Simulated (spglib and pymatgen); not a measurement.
# Na$_{3}$FeSiCO$_{7}$: one structure

Na₃FeSiCO₇: monoclinic, a = 5.2542 Å, b = 6.6127 Å, c = 9.0123 Å, α = 90.00°, β = 90.67°, γ = 90.00°.

**Question.** Give the spacings of the planes (201) and (231) and the angle between them.

**Answer.** d(201) = 2.514 Å, d(231) = 1.657 Å, angle between normals 48.8°; both lie in the zone [-1 0 2].

**Question.** Compute d for (101) and (102) and their interplanar angle.

**Answer.** d(101) = 4.516 Å, d(102) = 3.401 Å, angle between normals 18.9°; both lie in the zone [0 -1 0].

**Question.** Compute d for (100) and (-2 3 2) and their interplanar angle.

**Answer.** d(100) = 5.254 Å, d(-2 3 2) = 1.585 Å, angle between normals 126.8°; both lie in the zone [0 -2 3].

The structure is the DFT-relaxed one (GGA, GGA+U or r2SCAN) of Materials Project entry mp-771204. By spglib and pymatgen, symprec 0.01 Å.
